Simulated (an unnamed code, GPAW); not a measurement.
# 1T-CaClBr monolayer in an electric field

How does 1T-CaClBr monolayer screen a perpendicular field?

Calculated with GPAW 26.7.0 and the unnamed code; unnamed-code plane waves; layer without images along its normal, relaxation of atoms and in-plane cell, in the first sound run; inputs show where later runs differ.

### Step 1. The structure

The cell holds 3 atoms: 1 Br, 1 Ca and 1 Cl. Cell: a = 4.016 Å, b = 4.016 Å, c = 19.135 Å, α = 90.0°, β = 90.0°, γ = 120.0°. Vacuum lies along c.

### Step 2. Relaxation

The atoms are relaxed first, since the surface dipole, and with it the work function, follows the positions of the outer layers.

File input.yaml:

```yaml
crystal:
  lattice:
    - [4.016226, 0.0, 0.0]
    - [-2.008113, 3.4781537433, 0.0]
    - [0.0, 0.0, 19.1347903352]
  atoms:
    - { symbol: Br, position: [0.6666666667, 0.3333333333, 0.4180866296] }
    - { symbol: Ca, position: [0.0, 0.0, 0.5084083044] }
    - { symbol: Cl, position: [0.3333333333, 0.6666666667, 0.5819133704] }
  periodic: [true, true, false]
kpoints:
  mp_grid: { grid: [9, 9, 1] }
hamiltonian:
  xc: pbe
scf:
  occupations: { method: fermi_dirac, width: 0.05 }
relax:
  f_tol: 0.01
  max_steps: 90
  cell: {}
```

On the command line:

```bash
$ dft run input.yaml --threads 4 --pin off --max-ram 8192MiB --backend cpu --events-out ev --progress --plain --runs-dir out
```

Numbers of over 12 decimals in the logs are rounded to 6 here.

Output:

```text
Warning: crystal.periodic: the lattice vector that does not repeat stood 0.000° off the slab's normal, 19.135 Å along it as the deck builds it. The run solves the slab on a vector along the normal, 30.070 Å long, with every atom where it was (on the deck's vector they left 16.00 Å outside them, and the widest stretch free of ions among them is 1.73 Å). A fractional position that the run reports is one of the run's ce [...]
crystal.periodic: the lattice vector that does not repeat stood 0.000° off the slab's normal, 19.135 Å along it as the deck builds it. The run solves the slab on a vector along the normal, 30.070 Å long, with every atom where it was (on the deck's vector they left 16.00 Å outside them, and the widest stretch free of ions among them is 1.73 Å). A fractional position that the run reports is one of the run's cell, which [...]
Engine: dft, x86_64-unknown-linux-gnu
Pseudopotentials: kind: paw
Pseudopotential: Br, paw, valence charge 7, recommended cutoff 420 eV (normal), Br.paw
Pseudopotential: Ca, paw, valence charge 10, recommended cutoff 420 eV (normal), Ca.paw
Pseudopotential: Cl, paw, valence charge 7, recommended cutoff 420 eV (normal), Cl.paw
Functional definition: PBE
  parameter kappa = 0.804
  parameter beta = 0.066725
  exchange = pbe_x(kappa = kappa, mu = beta*pi^2/3)
  correlation = pbe_c(beta = beta)
Crystal: 3 atoms, lattice volume = 420.044 Å³
Basis set: ecut = 420 eV, 8249 PW (Γ), exchange–correlation on 54×54×432 points (8 copies of the dense FFT grid, shifted against one another)
Bands: 16, of which v1, the nominal top of the filled ones, is band 12 counted from 1 (11 counted from 0)
Symmetry: 6 space group operations
Space group: P3m1 (ITA 156), of the structure as read, at distance tolerance 7.5e-5 Å
k-points: 12 of 81 (time reversal used)
Non-local potential: Br, projectors of the file, l = 0: 2, l = 1: 2, l = 2: 2
Non-local potential: Ca, projectors of the file, l = 0: 3, l = 1: 2, l = 2: 2
Non-local potential: Cl, projectors of the file, l = 0: 2, l = 1: 2, l = 2: 2
PAW form: soft (Blöchl's): semilocal exchange-correlation on the pseudo side does not see the compensation charge
PAW one-centre angular grid: Br, 110 points (default); XC on 64 Gauss nodes
PAW one-centre angular grid: Ca, 110 points (default); XC on 64 Gauss nodes
PAW one-centre angular grid: Cl, 110 points (default); XC on 64 Gauss nodes
Initial density: superposition of atomic densities (neutral atoms: chi_scale 0, normalization atom), corrected by the library's trained network
Initial wavefunctions: pseudopotential atomic-orbital guess
Functional: x = pbe(κ = 0.804, μ = 0.219515), c = pbe(β = 0.066725)
SCF iter   1: F=—  HF=-5686.167274 eV  |F-HF|=—  |Δ(HF+E_count)|=         —  Δρ=3.65e-4  dr2=1.57e-3  ethr=1.77e-3  ⟨swp⟩=19.2  Hψ=2418  notcnv=0
preconditioner: auto → none  [insulator: Δε(μ)=4.730 eV  Ē_g=10.454 eV  σ=0.050 eV  W_gap=1.00  n_scr=16 (ndim 8)  ℏωp=7.2 eV  f_vac=0.771  D(μ)=0.00/eV (n_scr^D=0)  ε∞_Penn≈1.5]
SCF iter   2: F=—  HF=-5686.168066 eV  |F-HF|=—  |Δ(HF+E_count)|=   7.92e-4  Δρ=2.11e-4  dr2=6.44e-4  ethr=6.53e-6  ⟨swp⟩=3.3  Hψ=567  notcnv=0  defer=1
SCF iter   3: F=—  HF=-5686.168082 eV  |F-HF|=—  |Δ(HF+E_count)|=   1.61e-5  Δρ=1.16e-4  dr2=1.89e-4  ethr=2.69e-6  ⟨swp⟩=2.9  Hψ=292  notcnv=0  defer=1
SCF iter   4: F=—  HF=-5686.168149 eV  |F-HF|=—  |Δ(HF+E_count)|=   6.76e-5  Δρ=5.25e-5  dr2=2.76e-5  ethr=7.87e-7  ⟨swp⟩=2.3  Hψ=275  notcnv=0
SCF iter   5: F=—  HF=-5686.168308 eV  |F-HF|=—  |Δ(HF+E_count)|=   1.58e-4  Δρ=2.07e-5  dr2=4.37e-6  ethr=1.15e-7  ⟨swp⟩=3.0  Hψ=339  notcnv=0
SCF iter   6: F=—  HF=-5686.168320 eV  |F-HF|=—  |Δ(HF+E_count)|=   1.19e-5  Δρ=7.34e-6  dr2=2.73e-7  ethr=1.82e-8  ⟨swp⟩=2.3  Hψ=309  notcnv=0
SCF iter   7: F=-5686.168321 eV  HF=-5686.168321 eV  |F-HF|=1.56e-10  |Δ(HF+E_count)|=   1.01e-6  Δρ=2.10e-6  dr2=2.93e-8  ethr=4.17e-10  ⟨swp⟩=6.9  Hψ=929  notcnv=0
SCF 1 converged in 7 iterations: F = -5686.168321 eV  dr2 = 2.93e-8
  greatest PAW one-centre occupation: 0.995 electrons in one spin orbital (limit 2), on the Ca atom at site 1 (counted from 0), in its partial waves of l = 0
relax step   1: F+E_penalty+E_count = -5686.16832067 eV  Δ(F+E_penalty+E_count) = +0.000e0 eV  max|allowed force component| = 3.423e-1 eV/Å  Δτ_max = 0.0000 Å  P = +1.606 N/m  Ω = 420.044 Å³  fix = [c, alpha, beta]  reactions: c +0.000 N/m  (7 SCF iters, dr2 threshold 1.00e-7 eV, accepted)
Crystal: 3 atoms, lattice volume = 436.926 Å³
Basis set: ecut = 420 eV, 8477 PW (Γ), exchange–correlation on 54×54×432 points (8 copies of the dense FFT grid, shifted against one another)
Initial density: handed on by an earlier stage of this run
Initial wavefunctions: those handed on with the density
iter 1 solved again at ethr=7.28e-5 eV; its pass at ethr=3.10e-3 eV (dr2=1.75e-2 eV) is discarded
SCF iter   1: F=—  HF=-5686.218203 eV  |F-HF|=—  |Δ(HF+E_count)|=         —  Δρ=8.66e-4  dr2=1.81e-2  ethr=7.28e-5  ⟨swp⟩=2.8  Hψ=1967  notcnv=0
preconditioner: auto → none  [insulator: Δε(μ)=5.015 eV  Ē_g=10.417 eV  σ=0.050 eV  W_gap=1.00  n_scr=16 (ndim 8)  ℏωp=7.1 eV  f_vac=0.775  D(μ)=0.00/eV (n_scr^D=0)  ε∞_Penn≈1.5]
SCF iter   2: F=—  HF=-5686.216695 eV  |F-HF|=—  |Δ(HF+E_count)|=   1.51e-3  Δρ=8.44e-4  dr2=1.23e-2  ethr=7.28e-5  ⟨swp⟩=3.6  Hψ=390  notcnv=0
SCF iter   3: F=—  HF=-5686.213957 eV  |F-HF|=—  |Δ(HF+E_count)|=   2.74e-3  Δρ=3.06e-4  dr2=5.55e-4  ethr=5.12e-5  ⟨swp⟩=2.3  Hψ=392  notcnv=0
SCF iter   4: F=—  HF=-5686.213983 eV  |F-HF|=—  |Δ(HF+E_count)|=   2.66e-5  Δρ=1.01e-4  dr2=9.20e-5  ethr=2.31e-6  ⟨swp⟩=3.5  Hψ=382  notcnv=0
SCF iter   5: F=—  HF=-5686.214056 eV  |F-HF|=—  |Δ(HF+E_count)|=   7.30e-5  Δρ=3.61e-5  dr2=5.08e-6  ethr=3.83e-7  ⟨swp⟩=2.6  Hψ=305  notcnv=0
SCF iter   6: F=—  HF=-5686.214059 eV  |F-HF|=—  |Δ(HF+E_count)|=   2.82e-6  Δρ=9.74e-6  dr2=3.82e-7  ethr=2.12e-8  ⟨swp⟩=3.1  Hψ=392  notcnv=0
SCF iter   7: F=-5686.214059 eV  HF=-5686.214059 eV  |F-HF|=4.88e-9  |Δ(HF+E_count)|=   1.38e-7  Δρ=2.23e-6  dr2=1.82e-8  ethr=1.25e-9  ⟨swp⟩=6.0  Hψ=818  notcnv=0
SCF 2 converged in 7 iterations: F = -5686.214059 eV  dr2 = 1.82e-8
relax step   2: F+E_penalty+E_count = -5686.21405914 eV  Δ(F+E_penalty+E_count) = -4.574e-2 eV  max|allowed force component| = 1.723e-1 eV/Å  Δτ_max = 0.0565 Å  P = +0.856 N/m  Ω = 436.926 Å³  energy of the carried Pulay correction = -1.392e-4 eV  fix = [c, alpha, beta]  reactions: c +0.000 N/m  (7 SCF iters, dr2 threshold 3.00e-7 eV, accepted)
Crystal: 3 atoms, lattice volume = 453.957 Å³
Basis set: ecut = 420 eV, 8759 PW (Γ), exchange–correlation on 54×54×432 points (8 copies of the dense FFT grid, shifted against one another)
iter 1 solved again at ethr=1.47e-5 eV; its pass at ethr=3.10e-3 eV (dr2=3.53e-3 eV) is discarded
SCF iter   1: F=—  HF=-5686.232989 eV  |F-HF|=—  |Δ(HF+E_count)|=         —  Δρ=6.79e-4  dr2=3.67e-3  ethr=1.47e-5  ⟨swp⟩=3.6  Hψ=2003  notcnv=0
preconditioner: auto → none  [insulator: Δε(μ)=5.266 eV  Ē_g=10.347 eV  σ=0.050 eV  W_gap=1.00  n_scr=14 (ndim 8)  ℏωp=7.0 eV  f_vac=0.778  D(μ)=0.00/eV (n_scr^D=0)  ε∞_Penn≈1.5]
SCF iter   2: F=—  HF=-5686.232554 eV  |F-HF|=—  |Δ(HF+E_count)|=   4.35e-4  Δρ=3.86e-4  dr2=1.33e-3  ethr=1.47e-5  ⟨swp⟩=2.0  Hψ=296  notcnv=0
SCF iter   3: F=—  HF=-5686.232463 eV  |F-HF|=—  |Δ(HF+E_count)|=   9.13e-5  Δρ=1.95e-4  dr2=5.57e-4  ethr=5.56e-6  ⟨swp⟩=3.4  Hψ=375  notcnv=0
SCF iter   4: F=—  HF=-5686.232375 eV  |F-HF|=—  |Δ(HF+E_count)|=   8.76e-5  Δρ=5.17e-5  dr2=8.37e-6  ethr=2.32e-6  ⟨swp⟩=2.4  Hψ=274  notcnv=0
SCF iter   5: F=—  HF=-5686.232463 eV  |F-HF|=—  |Δ(HF+E_count)|=   8.82e-5  Δρ=2.13e-5  dr2=1.96e-6  ethr=3.49e-8  ⟨swp⟩=3.2  Hψ=393  notcnv=0
SCF iter   6: F=-5686.232464 eV  HF=-5686.232464 eV  |F-HF|=1.55e-8  |Δ(HF+E_count)|=   2.32e-7  Δρ=3.93e-6  dr2=4.94e-8  ethr=1.25e-9  ⟨swp⟩=4.8  Hψ=1024  notcnv=0
SCF 3 converged in 6 iterations: F = -5686.232464 eV  dr2 = 4.94e-8
relax step   3: F+E_penalty+E_count = -5686.23246370 eV  Δ(F+E_penalty+E_count) = -1.840e-2 eV  max|allowed force component| = 1.062e-1 eV/Å  Δτ_max = 0.0543 Å  P = +0.353 N/m  Ω = 453.957 Å³  energy of the carried Pulay correction = -2.743e-4 eV  fix = [c, alpha, beta]  reactions: c +0.000 N/m  (6 SCF iters, dr2 threshold 3.00e-7 eV, accepted)
[...]
relax step   4: F+E_penalty+E_count = -5686.23380840 eV  Δ(F+E_penalty+E_count) = -1.345e-3 eV  max|allowed force component| = 9.220e-2 eV/Å  Δτ_max = 0.0210 Å  P = -0.190 N/m  Ω = 461.707 Å³  energy of the carried Pulay correction = -3.340e-4 eV  fix = [c, alpha, beta]  reactions: c -0.000 N/m  (6 SCF iters, dr2 threshold 3.00e-7 eV, accepted)
[...]
relax step   5: F+E_penalty+E_count = -5686.23527665 eV  Δ(F+E_penalty+E_count) = -1.468e-3 eV  max|allowed force component| = 5.106e-3 eV/Å  Δτ_max = 0.0169 Å  P = -0.003 N/m  Ω = 460.662 Å³  energy of the carried Pulay correction = -3.260e-4 eV  fix = [c, alpha, beta]  reactions: c -0.000 N/m  (5 SCF iters, dr2 threshold 3.00e-7 eV, accepted)
Basis set: ecut = 420 eV, 8915 PW (Γ), exchange–correlation on 60×60×432 points (8 copies of the dense FFT grid, shifted against one another)
Initial wavefunctions: pseudopotential atomic-orbital guess (no wavefunctions were taken with the density)
iter 1 solved again at ethr=1.06e-5 eV; its pass at ethr=3.10e-3 eV (dr2=2.55e-3 eV) is discarded
SCF iter   1: F=—  HF=-5686.235668 eV  |F-HF|=—  |Δ(HF+E_count)|=         —  Δρ=3.08e-5  dr2=6.34e-7  ethr=1.06e-5  ⟨swp⟩=3.6  Hψ=2881  notcnv=0
eigensolver tolerance schedule: the retry pair's looser diagonalisation over-reported the residual by 4027.09 of it (diagonalisation noise at an unbounded share of the residual, at the tolerance the schedule requests for it); recorded, not acted on — ethr = c·dr2/N_el stays at c = 1.0e-1
preconditioner: auto → none  [insulator: Δε(μ)=5.222 eV  Ē_g=10.281 eV  σ=0.050 eV  W_gap=1.00  n_scr=14 (ndim 8)  ℏωp=6.9 eV  f_vac=0.777  D(μ)=0.00/eV (n_scr^D=0)  ε∞_Penn≈1.5]
SCF iter   2: F=—  HF=-5686.235584 eV  |F-HF|=—  |Δ(HF+E_count)|=   8.34e-5  Δρ=1.54e-5  dr2=1.65e-7  ethr=2.64e-9  ⟨swp⟩=4.6  Hψ=586  notcnv=0
SCF iter   3: F=—  HF=-5686.235605 eV  |F-HF|=—  |Δ(HF+E_count)|=   2.10e-5  Δρ=2.81e-6  dr2=5.38e-8  ethr=6.87e-10  ⟨swp⟩=3.5  Hψ=410  notcnv=0
SCF iter   4: F=—  HF=-5686.235606 eV  |F-HF|=—  |Δ(HF+E_count)|=   9.58e-7  Δρ=6.90e-7  dr2=3.12e-9  ethr=2.24e-10  ⟨swp⟩=2.7  Hψ=296  notcnv=0
SCF iter   5: F=—  HF=-5686.235606 eV  |F-HF|=—  |Δ(HF+E_count)|=   5.47e-8  Δρ=3.47e-7  dr2=5.10e-10  ethr=1.30e-11  ⟨swp⟩=2.8  Hψ=381  notcnv=0
SCF iter   6: F=—  HF=-5686.235606 eV  |F-HF|=—  |Δ(HF+E_count)|=   4.14e-9  Δρ=1.79e-7  dr2=1.11e-10  ethr=2.12e-12  ⟨swp⟩=2.9  Hψ=374  notcnv=0
SCF iter   7: F=-5686.235606 eV  HF=-5686.235606 eV  |F-HF|=2.00e-11  |Δ(HF+E_count)|=   2.76e-9  Δρ=5.29e-8  dr2=1.66e-11  ethr=1.00e-12  ⟨swp⟩=7.1  Hψ=1219  notcnv=0
SCF 6 converged in 7 iterations: F = -5686.235606 eV  dr2 = 1.66e-11
relax step   6: F+E_penalty+E_count = -5686.23560614 eV  Δ(F+E_penalty+E_count) = -3.295e-4 eV  max|allowed force component| = 5.237e-3 eV/Å  Δτ_max = 0.0000 Å  P = -0.003 N/m  Ω = 460.662 Å³  fix = [c, alpha, beta]  reactions: c -0.000 N/m  stress off target by 2.56e-3 N/m on what of the cell is left free  SCF on the basis re-selected at this cell (its energy is not comparable with the rows above)  (7 SCF iters)
basis re-selected at this cell: Δ(F+E_penalty+E_count) = -3.295e-4 eV, ΔP = +0.001 N/m vs the last step (what re-selecting the basis moved, of the pressure what is left beyond the Pulay correction that the steps carried, after the strain that the cell walked since its last selection, with what the two solves' SCF thresholds leave and, on support functions, any second-order correction that the steps lacked; it is no measure of the basis error at this ecutwfc). The dense FFT grid was sized anew with the basis: this SCF ran on 30×30×216 points, the steps before it on 27×27×216, so part of this shift can come from that change (see relax.cell in the input reference). [rest of the remark cut]
SCF converged after 7 iterations
Free energy (F): -5686.235606 eV
Harris-Foulkes:  -5686.235606 eV  (|F-HF|=2.00e-11)
Internal energy: -5686.235606 eV  (E = F + TS)
E sigma→0 (E₀):  -5686.235606 eV
Fermi energy:    -5.048083 eV
--- Per-component energies (eV) ---
  E_band       = -441.911647
  E_kinetic    = 572.581626
  E_local      = -21938.224373  (includes V_loc(G=0)·N_el)
  E_nonlocal   = 162.129692
  E_hartree    = 10616.201100
  E_xc         = -509.759845
  E_vxc        = -397.853107  (∫ρ·V_xc dr)
  E_paw        = -3764.240099  (= ΣΔE_a)
  E_vpaw       = -72.947797  (= ΣTr[D̂ρ^β])
  E_aug_tail   = 0.000084  (compensation charges beyond the density's cutoff)
  E_ewald      = 9175.076208
  E_smearing   = -0.000000  (= −TS)
  E_closure    = -0.000000  (closes the sum)
  Σ components = -5686.235606   (vs F -5686.235606, Δ=0.00e0)
--- Forces (eV/Å), atoms counted from 1 ---
  atom   1  Br     0.00000000    -0.00000000     0.00333132
  atom   2  Ca    -0.00000000     0.00000000    -0.00523688
  atom   3  Cl    -0.00000000     0.00000000     0.00190693
  max |Σ_I F_I| component: 1.37e-6 eV/Å
--- 2D stress c σ (N/m, compression-positive) ---
       -0.002564      -0.000000       0.000000
       -0.000000      -0.002564       0.000000
        0.000000       0.000000      -0.000000
  P = ½ c Tr σ = -0.0026 N/m
--- Relaxed structure (5 steps of the walk, 5 accepted, 1 SCFs on fresh bases) ---
  F+E_penalty+E_count = -5686.23560614 eV   max|allowed force component| = 5.237e-3 eV/Å   (the final SCF, on the basis selected at the relaxed cell)
  cell:  # Å, volume = 460.6619 Å³
    - [4.205931, 0, 0]
    - [-2.102965, 3.642443, 0]
    - [0, 0, 30.069581]
  atoms:
    - { symbol: Br, position: [0.666667, 0.333333, 0.269327] }
    - { symbol: Ca, position: [-4.337424818168578e-19, 0, 0.322743] }
    - { symbol: Cl, position: [0.333333, 0.666667, 0.367806] }
```

The job ended after 7.7 s (4 threads of Intel Xeon 6975P-C (Granite Rapids), shared host; peak memory 0.74 GiB; 25 s of CPU time).

Step by step:

```
step  energy less that of the first step (eV)  largest force component (eV/Å)  volume (Å³)
   1                                   0.0000                          0.3423       420.04
   2                                  -0.0457                          0.1723       436.93
   3                                  -0.0641                          0.1062       453.96
   4                                  -0.0655                          0.0922       461.71
   5                                  -0.0670                          0.0051       460.66
  6*                                  -0.0673                          0.0052       460.66
```

Relaxation steps marked * repeat the geometry before them on a plane-wave basis chosen anew for their cell, so energy and pressure can jump there.

The run keeps the 6 symmetry operations that it works with, so distortions that break them were not tested.

```
cell as run  before  after  change
      a (Å)   4.016  4.206  +4.7 %
      b (Å)   4.016  4.206  +4.7 %
```

The atoms that moved most (Å, along periodic axes as changes of fractional coordinates times the final cell, across vacuum about the mean position):

```
atom     dx     dy      dz  length
 Br1  0.000  0.000   0.099   0.099
 Cl3  0.000  0.000  -0.075   0.075
 Ca2  0.000  0.000  -0.024   0.024
```

The relaxed structure:

```cif
data_structure
_symmetry_space_group_name_H-M 'P 1'
_symmetry_Int_Tables_number 1
_cell_length_a 4.2059
_cell_length_b 4.2059
_cell_length_c 30.0696
_cell_angle_alpha 90.000
_cell_angle_beta 90.000
_cell_angle_gamma 120.000
_cell_volume 460.66
loop_
_atom_site_label
_atom_site_type_symbol
_atom_site_fract_x
_atom_site_fract_y
_atom_site_fract_z
_atom_site_occupancy
Br1 Br 0.66667 0.33333 0.26933 1
Ca2 Ca 0.00000 0.00000 0.32274 1
Cl3 Cl 0.33333 0.66667 0.36781 1
```

This step gave:

```
free energy         : -5686.2356 eV
gap by band count   : 5.222 eV
symmetry operations : 6
```

The relaxation lowered the energy of the cell by 0.0673 eV.

(Part 1 of 3 ends here.)

[Logs are printed without paths, hosts, clocks, repeated set-up lines and the standing remarks that a program may print on its own settings, such as how far it seeks lower states.]

[Hosts, paths, dates, database ids (printed as entryN), source tags and the programs' standing remarks are cut or masked in the printed files.]
